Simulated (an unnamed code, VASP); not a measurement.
# BAs in two plane-wave programs

Aim: how closely do two programs agree when they are given the same cell, functional and k mesh?

Main program and level: unnamed code; plane waves, with VASP 6.6.1 beside it; relaxation of cell and atoms at r2SCAN with rVV10.

## 1. The structure

The structure is cubic, space group F-43m (No. 216). Conventional cell: a = 4.777 Å, b = 4.777 Å, c = 4.777 Å, α = 90.00°, β = 90.00°, γ = 90.00°. Nearest to As lie 4 B at 2.07 Å. Nearest to B lie 4 As at 2.07 Å. Farther neighbours are not listed.

## 2. The unnamed code: relaxation of cell and atoms, r2SCAN with rVV10

The unnamed code runs on its default PAW (the set named soft_2) files.

The relaxed volume is the usual yardstick between codes: its relative difference is about their pressure difference at one cell divided by the bulk modulus.

Input file input.yaml:

```yaml
crystal:
  lattice:
    - [0.0, 2.3885, 2.3885]
    - [2.3885, 0.0, 2.3885]
    - [2.3885, 2.3885, 0.0]
  atoms:
    - { symbol: As, position: [0.75, 0.75, 0.75] }
    - { symbol: B, position: [0.0, 0.0, 0.0] }
hamiltonian:
  xc: r2scan
  pseudopotentials: { kind: paw }
  dispersion: rvv10
kpoints:
  mp_grid: { grid: [12, 12, 12] }
scf:
  occupations: { method: gaussian, width: 0.03 }
relax:
  f_tol: 0.01
  max_steps: 60
  cell: { stress_tol: 0.05 }
output:
  forces: true
  stress: true
```

Started as:

```console
$ dft run input.yaml --threads 4 --pin off --max-ram 9216MiB --backend cpu --events-out ev --progress --plain --runs-dir out
```

Numbers of over 12 decimals in the logs are rounded to 6 here.

What it wrote:

```text
Engine: dft, aarch64-unknown-linux-gnu
Pseudopotentials: kind: paw
Pseudopotential: As, paw, valence charge 15, recommended cutoff 500 eV (meta_gga), As.paw
Pseudopotential: B, paw, valence charge 3, recommended cutoff 500 eV (meta_gga), B.paw
Functional definition: r2SCAN+rVV10
  parameter k0 = 0.174
  parameter k1 = 0.065
  parameter a1 = 4.9479
  exchange = r2scan_x(k0 = k0, k1 = k1, a1 = a1)
  correlation = r2scan_c + rvv10(11.95, 0.0093)
Crystal: 2 atoms, lattice volume = 27.252 Å³
Basis set: ecut = 500 eV, 701 PW (Γ), exchange–correlation on 120×120×120 points (64 copies of the dense FFT grid, shifted against one another)
Bands: 13, of which v1, the nominal top of the filled ones, is band 9 counted from 1 (8 counted from 0)
Symmetry: 24 space group operations
Space group: F-43m (ITA 216), of the structure as read, at distance tolerance 3.0e-5 Å
k-points: 72 of 1728 (time reversal used)
Non-local potential: As, projectors of the file, l = 0: 2, l = 1: 2, l = 2: 3, l = 3: 1
Non-local potential: B, projectors of the file, l = 0: 2, l = 1: 2, l = 2: 1
PAW form: soft (Blöchl's): semilocal exchange-correlation on the pseudo side does not see the compensation charge
rVV10 density: all electrons in the spheres
PAW frozen core: As, regenerated for the run's functional (the file was generated under x = pbe(κ = 0.804, μ = 0.219515), c = pbe(β = 0.066725))
PAW frozen core: B, regenerated for the run's functional (the file was generated under x = pbe(κ = 0.804, μ = 0.219515), c = pbe(β = 0.066725))
PAW one-centre angular grid: As, 590 points (default); XC on 160 Gauss nodes
PAW one-centre angular grid: B, 302 points (default); XC on 160 Gauss nodes
Initial density: superposition of atomic densities (neutral atoms: chi_scale 0, normalization atom), corrected by the library's trained network
Initial wavefunctions: pseudopotential atomic-orbital guess
Functional: x = r2scan, c = r2scan + rvv10(b = 11.95, C = 0.0093); τ floored in thin density (d = 2e-4 eV/Å³)
SCF iter   1: F=—  HF=-5019.981723 eV  |F-HF|=—  |Δ(HF+E_count)|=         —  Δρ=6.00e-3  dr2=1.11e-2  dr2_τ=9.44e-2  ethr=1.77e-3  ⟨swp⟩=5.8  Hψ=5431  notcnv=0
preconditioner: auto → none  [insulator: Δε(μ)=1.306 eV  Ē_g=13.181 eV  σ=0.030 eV  W_gap=1.00  n_scr=8 (ndim 8)  ℏωp=20.1 eV  f_vac=0.000  D(μ)=0.00/eV (n_scr^D=0)  ε∞_Penn≈3.3]
SCF iter   2: F=—  HF=-5020.005839 eV  |F-HF|=—  |Δ(HF+E_count)|=   2.41e-2  Δρ=2.41e-3  dr2=8.38e-4  dr2_τ=1.22e-4  ethr=6.19e-5  ⟨swp⟩=2.3  Hψ=2468  notcnv=0
SCF iter   3: F=—  HF=-5020.005883 eV  |F-HF|=—  |Δ(HF+E_count)|=   4.43e-5  Δρ=1.29e-3  dr2=1.97e-4  dr2_τ=3.91e-6  ethr=4.65e-6  ⟨swp⟩=2.0  Hψ=1584  notcnv=0
SCF iter   4: F=—  HF=-5020.005934 eV  |F-HF|=—  |Δ(HF+E_count)|=   5.01e-5  Δρ=1.38e-4  dr2=2.45e-6  dr2_τ=1.05e-7  ethr=1.09e-6  ⟨swp⟩=1.0  Hψ=936  notcnv=0
SCF iter   5: F=—  HF=-5020.005933 eV  |F-HF|=—  |Δ(HF+E_count)|=   4.16e-7  Δρ=1.78e-5  dr2=5.63e-8  dr2_τ=1.95e-9  ethr=1.36e-8  ⟨swp⟩=2.6  Hψ=1613  notcnv=0
SCF iter   6: F=-5020.005933 eV  HF=-5020.005933 eV  |F-HF|=9.78e-10  |Δ(HF+E_count)|=   1.18e-8  Δρ=4.01e-6  dr2=1.98e-9  dr2_τ=7.80e-11  ethr=3.13e-10  ⟨swp⟩=2.4  Hψ=3087  notcnv=0
SCF 1 converged in 6 iterations: F = -5020.005933 eV  dr2 = 1.98e-9
  greatest PAW one-centre occupation: 0.999 electrons in one spin orbital (limit 2), on the As atom at site 0 (counted from 0), in its partial waves of l = 2
relax step   1: F+E_penalty+E_count = -5020.00593311 eV  Δ(F+E_penalty+E_count) = +0.000e0 eV  max|allowed force component| = 2.374e-16 eV/Å  Δτ_max = 0.0000 Å  P = -0.215 GPa  Ω = 27.252 Å³  (6 SCF iters, dr2 threshold 1.00e-7 eV, accepted)
[...]
relax step   2: F+E_penalty+E_count = -5020.00596312 eV  Δ(F+E_penalty+E_count) = -3.001e-5 eV  max|allowed force component| = 6.072e-17 eV/Å  Δτ_max = 0.0000 Å  P = -0.054 GPa  Ω = 27.222 Å³  energy of the carried Pulay correction = +4.277e-6 eV  (3 SCF iters, dr2 threshold 1.16e-7 eV, accepted)
[...]
relax step   3: F+E_penalty+E_count = -5020.00596625 eV  Δ(F+E_penalty+E_count) = -3.135e-6 eV  max|allowed force component| = 3.007e-17 eV/Å  Δτ_max = 0.0000 Å  P = +0.001 GPa  Ω = 27.211 Å³  energy of the carried Pulay correction = +5.706e-6 eV  (4 SCF iters, dr2 threshold 7.26e-9 eV, accepted)
[...]
relax step   4: F+E_penalty+E_count = -5020.00595858 eV  Δ(F+E_penalty+E_count) = +7.671e-6 eV  max|allowed force component| = 6.997e-17 eV/Å  Δτ_max = 0.0000 Å  P = +0.000 GPa  Ω = 27.211 Å³  stress off target by 3.58e-4 GPa  SCF on the basis re-selected at this cell (its energy is not comparable with the rows above)  (4 SCF iters)
basis re-selected at this cell: Δ(F+E_penalty+E_count) = +7.671e-6 eV, ΔP = -0.000 GPa vs the last step (what re-selecting the basis moved, of the pressure what is left beyond the Pulay correction that the steps carried, after the strain that the cell walked since its last selection, with what the two solves' SCF thresholds leave and, on support functions, any second-order correction that the steps lacked; it is no m [...]
SCF converged after 4 iterations
Free energy (F): -5020.005959 eV
Harris-Foulkes:  -5020.005959 eV  (|F-HF|=3.64e-12)
Internal energy: -5020.005959 eV  (E = F + TS)
E sigma→0 (E₀):  -5020.005959 eV
Fermi energy:    11.728710 eV
--- Per-component energies (eV) ---
  E_band       = -222.278461
  E_kinetic    = 151.544066
  E_local      = -1692.615307  (includes V_loc(G=0)·N_el)
  E_nonlocal   = -657.605919
  E_hartree    = 940.295800
  E_xc         = -104.319320
  E_vxc        = -125.275211  (∫ρ·V_xc dr)
  E_paw        = -1929.188759  (= ΣΔE_a)
  E_vpaw       = 214.834242  (= ΣTr[D̂ρ^β])
  E_aug_tail   = -0.000004  (compensation charges beyond the density's cutoff)
  E_vtau       = 6.248052  (kinetic-family band-sum trace: ∫τ·v_τ [+ j·A + Jᵃ·Aᵃ] dr)
  E_ewald      = -1726.640666
  E_core_change = -1.475850  (= ΣΔE_core)
  E_smearing   = -0.000000  (= −TS)
  E_closure    = 0.000000  (closes the sum)
  Σ components = -5020.005959   (vs F -5020.005959, Δ=0.00e0)
--- Forces (eV/Å), atoms counted from 1 ---
  atom   1  As     0.00000000     0.00000000     0.00000000
  atom   2  B     -0.00000000     0.00000000     0.00000000
  max |Σ_I F_I| component: 1.27e-16 eV/Å
--- Stress (GPa, compression-positive) ---
        0.000358       0.000000      -0.000000
        0.000000       0.000358      -0.000000
        0.000000       0.000000       0.000358
  P = ⅓ Tr σ = 0.0004 GPa (0.004 kbar)
--- Relaxed structure (3 steps of the walk, 3 accepted, 1 SCFs on fresh bases) ---
  F+E_penalty+E_count = -5020.00595858 eV   max|allowed force component| = 6.997e-17 eV/Å   (the final SCF, on the basis selected at the relaxed cell)
  cell:  # Å, volume = 27.2115 Å³
    - [0, 2.387303, 2.387303]
    - [2.387303, 0, 2.387303]
    - [2.387303, 2.387303, 0]
  atoms:
    - { symbol: As, position: [0.75, 0.75, 0.75] }
    - { symbol: B, position: [0, 0, 0] }
```

It took 9.9 s on 4 threads of Arm Neoverse V1, shared host; peak memory 0.49 GiB.

(Continued in part 2 of 2.)

[Lines on the potential files, build, host, timing and source positions are cut from VASP's logs without a mark.]

[Logs are printed without paths, hosts, clocks, repeated set-up lines and the standing remarks that a program may print on its own settings, such as how far it seeks lower states.]

[Hosts, paths, dates, database ids (printed as entryN), source tags and the programs' standing remarks are cut or masked in the printed files.]
